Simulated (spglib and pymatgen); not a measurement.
Space group P6₃/mmc (No. 194); a = b = 3.972 Å, c = 19.795 Å, α = β = 90.00°, γ = 120.00°

```
atom  site  symmetry       x       y       z
----  ----  --------  ------  ------  ------
Y       2a      -3m.  0.0000  0.0000  0.0000
Zn      2d      -6m2  0.6667  0.3333  0.2500
Zn      4f       3m.  0.3333  0.6667  0.1288
P       4f       3m.  0.6667  0.3333  0.0847
P       2c      -6m2  0.3333  0.6667  0.2500
```

Problem. List the strongest reflections for Cu Kα radiation (λ = 1.54184 Å).

Solution. Simulated powder pattern, Cu Kα, λ = 1.54184 Å (kinematic, ideal powder, no thermal factors, no anomalous dispersion; the 30 strongest lines at most, above 1 %, up to 2θ = 90°):

| 2θ (°) | I/Imax (%) | hkl |
|---|---|---|
| 25.90 | 13 | (1 0 -1 0) |
| 26.29 | 4.4 | (1 0 -1 1) |
| 27.45 | 89 | (1 0 -1 2) |
| 29.28 | 17 | (1 0 -1 3) |
| 31.68 | 58 | (1 0 -1 4) |
| 34.54 | 71 | (1 0 -1 5) |
| 36.31 | 39 | (0008) |
| 37.78 | 58 | (1 0 -1 6) |
| 45.68 | 100 | (1 1 -2 0) |
| 49.17 | 15 | (1 0 -1 9) |
| 53.40 | 16 | (1 0 -1 10) |
| 54.12 | 13 | (2 0 -2 2) |
| 56.65 | 11 | (2 0 -2 4) |
| 57.82 | 8.8 | (1 0 -1 11) |
| 58.51 | 15 | (2 0 -2 5) |
| 59.70 | 52 | (1 1 -2 8) |
| 60.72 | 14 | (2 0 -2 6) |
| 67.24 | 12 | (1 0 -1 13) |
| 69.36 | 5.0 | (2 0 -2 9) |
| 72.24 | 3.6 | (1 0 -1 14) |
| 72.85 | 6.1 | (2 0 -2 10) |
| 73.45 | 10 | (2 1 -3 2) |
| 74.82 | 4.0 | (1 1 -2 12) |
| 75.62 | 8.9 | (2 1 -3 4) |
| 76.63 | 3.6 | (2 0 -2 11) |
| 77.23 | 12 | (2 1 -3 5) |
| 79.18 | 13 | (2 1 -3 6) |
| 84.49 | 16 | (3 0 -3 0) |
| 85.09 | 5.9 | (2 0 -2 13) |
| 87.06 | 5.6 | (2 1 -3 9) |

Structure: Materials Project mp-1207692, relaxed with DFT. Worked out with spglib and pymatgen to 0.01 Å.
